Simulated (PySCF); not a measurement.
Gas-phase reaction: SiCl2 + HOCl ⇌ SiCl3OH

Energies from PySCF (xtb for GFN2), thermal terms from the rigid-rotor harmonic-oscillator model, ideal gas at 1 bar. † marks an energy on the PBE0/def2-TZVP geometry and frequencies; other levels use their own. MP2 and CCSD(T) freeze the core. 6-31G* has spherical d functions here. All species are closed-shell singlets. B3LYP is the form with VWN-RPA correlation. SiCl3OH: computed as isolated molecules; such fragments, hydroxides, amides, oligomers or adducts are transient or little studied in the gas. MP2 isn't extrapolated to the basis-set limit. CCSD(T) isn't extrapolated to the basis-set limit.

| level | ΔH°(298 K), kJ |
|---|---|
| B3LYP/6-31G* | -531 |
| BLYP/def2-TZVP† | … |
| CCSD(T)/def2-TZVPP† | -584 |
| GFN2-xTB | -477 |
| MP2/def2-SVP† | -608 |
| MP2/def2-TZVPP† | … |
| PBE/def2-SVP | -540 |
| PBE/def2-TZVP† | … |
| LDA/def2-TZVP† | … |
| ωB97M-V/def2-TZVP† | -580 |
| ωB97X-V/def2-TZVP† | -595 |

### Question
What belongs in the gaps?

### Answer

- BLYP/def2-TZVP†, ΔH°(298 K), kJ: -508
- MP2/def2-TZVPP†, ΔH°(298 K), kJ: -620
- PBE/def2-TZVP†, ΔH°(298 K), kJ: -538
- LDA/def2-TZVP†, ΔH°(298 K), kJ: -587
